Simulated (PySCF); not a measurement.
Precursor series Zr OH-NH2. Isolated molecules, 0 K electronic values unless said otherwise. One relaxed conformer stands for each flexible species; it need not be the lowest.

The HOMO from two functionals at the same geometries (PBE-D3(BJ)/def2-SVP), both in PySCF: PBE-D3(BJ)/def2-TZVP and TPSSh-D3(BJ)/def2-TZVP. 

```json
[
 {"species": "0 of 4 OH replaced by NH2 ([Zr(OH)4])", "PBE-D3(BJ)/def2-TZVP (eV)": "-6.77"},
 {"species": "1 of 4 OH replaced by NH2 ([Zr(OH)3(NH2)])", "PBE-D3(BJ)/def2-TZVP (eV)": "-5.56"},
 {"species": "2 of 4 OH replaced by NH2 ([Zr(OH)2(NH2)2])", "PBE-D3(BJ)/def2-TZVP (eV)": "-5.33"},
 {"species": "3 of 4 OH replaced by NH2 ([Zr(OH)(NH2)3])", "PBE-D3(BJ)/def2-TZVP (eV)": "-5.34"},
 {"species": "4 of 4 OH replaced by NH2 ([Zr(NH2)4])", "PBE-D3(BJ)/def2-TZVP (eV)": "-5.34"}
]
```

What does TPSSh-D3(BJ)/def2-TZVP give for each?


- 0 of 4 OH replaced by NH2 ([Zr(OH)4]): -7.51
- 1 of 4 OH replaced by NH2 ([Zr(OH)3(NH2)]): -6.17
- 2 of 4 OH replaced by NH2 ([Zr(OH)2(NH2)2]): -5.92
- 3 of 4 OH replaced by NH2 ([Zr(OH)(NH2)3]): -5.92
- 4 of 4 OH replaced by NH2 ([Zr(NH2)4]): -5.93
Over these rows, drawn at random from the members with no instability flagged (it was tested for open shells, ions and some series alone), PBE minus TPSSh-D3(BJ): mean +0.62 eV, from +0.58 eV to +0.74 eV.
